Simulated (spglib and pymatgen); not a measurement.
```
CELL_PARAMETERS angstrom
      6.58136     0.00000     0.00000
      0.00000     6.75063     0.00000
     -6.53800     0.00000     9.36716
ATOMIC_POSITIONS crystal
  K  0.50000 0.00000 0.50000
  K  0.50000 0.50000 0.00000
  Rb 0.26266 0.95622 0.75186
  Rb 0.73734 0.04378 0.24814
  Rb 0.73734 0.45622 0.74814
  Rb 0.26266 0.54378 0.25186
  Y  0.00000 0.00000 0.00000
  Y  0.00000 0.50000 0.50000
  F  0.23061 0.26711 0.05383
  F  0.76939 0.73289 0.94617
  F  0.76939 0.76711 0.44617
  F  0.23061 0.23289 0.55383
  F  0.68792 0.18186 0.95888
  F  0.31208 0.81814 0.04112
  F  0.31208 0.68186 0.54112
  F  0.68792 0.31814 0.45888
  F  0.86469 0.46119 0.27507
  F  0.13531 0.53881 0.72493
  F  0.13531 0.96119 0.22493
  F  0.86469 0.03881 0.77507
```

Write the same structure as an XYZ file.


```xyz
20
Lattice="6.5814 0.0000 0.0000 0.0000 6.7506 0.0000 -6.5380 0.0000 9.3672" Properties=species:S:1:pos:R:3 pbc="T T T"
K      0.0217     0.0000     4.6836
K      3.2907     3.3753     0.0000
Rb    -3.1870     6.4551     7.0428
Rb     3.2304     0.2955     2.3244
Rb    -0.0386     3.0798     7.0080
Rb     0.0820     3.6709     2.3592
Y      0.0000     0.0000     0.0000
Y     -3.2690     3.3753     4.6836
F      1.1658     1.8032     0.5042
F     -1.1224     4.9475     8.8629
F      2.1466     5.1785     4.1793
F     -2.1032     1.5722     5.1878
F     -1.7417     1.2277     8.9820
F      1.7851     5.5230     0.3852
F     -1.4839     4.6030     5.0688
F      1.5273     2.1476     4.2984
F      3.8924     3.1133     2.5766
F     -3.8491     3.6373     6.7905
F     -0.5801     6.4886     2.1070
F      0.6234     0.2620     7.2602
```

The structure is the DFT-relaxed one (GGA, GGA+U or r2SCAN) of Materials Project entry mp-7012. By spglib and pymatgen, symprec 0.01 Å.
